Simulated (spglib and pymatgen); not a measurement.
# CdI2: a form to analyse

A powder of CdI₂ is trigonal.

Simulated powder pattern, Cu Kα, λ = 1.54184 Å (kinematic, ideal powder, no thermal factors, no anomalous dispersion; the 18 strongest lines at most, above 1 %, up to 2θ = 90°):

```
2θ (°)  I/Imax (%)
------  ----------
11.40          100
22.92           11
24.84           11
25.88           54
26.73           53
28.22           14
28.76           28
29.91           31
31.80           10
36.78           28
38.32           22
41.51           65
41.56           11
43.19           23
43.23           12
64.35           23
75.21           16
75.73           11
```

Problem. Index the lines and give the lattice centring and cell parameters.

Solution. Centring R, a = 4.351 Å, b = 4.351 Å, c = 93.108 Å, α = 90.00°, β = 90.00°, γ = 120.00°. Lines: 11.40° (0 0 0 12), 22.92° (0 0 0 24), 24.84° (0 1 -1 8), 25.88° (0 1 -1 11), 26.73° (1 0 -1 13), 28.22° (1 0 -1 16), 28.76° (0 1 -1 17), 29.91° (1 0 -1 19), 31.80° (1 0 -1 22), 36.78° (0 1 -1 29), 38.32° (1 0 -1 31), 41.51° (1 1 -2 0), 41.56° (0 1 -1 35), 43.19° (1 1 -2 12), 43.23° (1 0 -1 37), 64.35° (1 1 -2 48), 75.21° (1 1 -2 60), 75.73° (3 0 -3 0). The structure behind the pattern has space group R3m, hexagonal axes (No. 160); the lines alone need not fix it.

Coordinates from mp-574663 of the Materials Project (computed, not measured). Worked out with spglib and pymatgen to 0.01 Å.
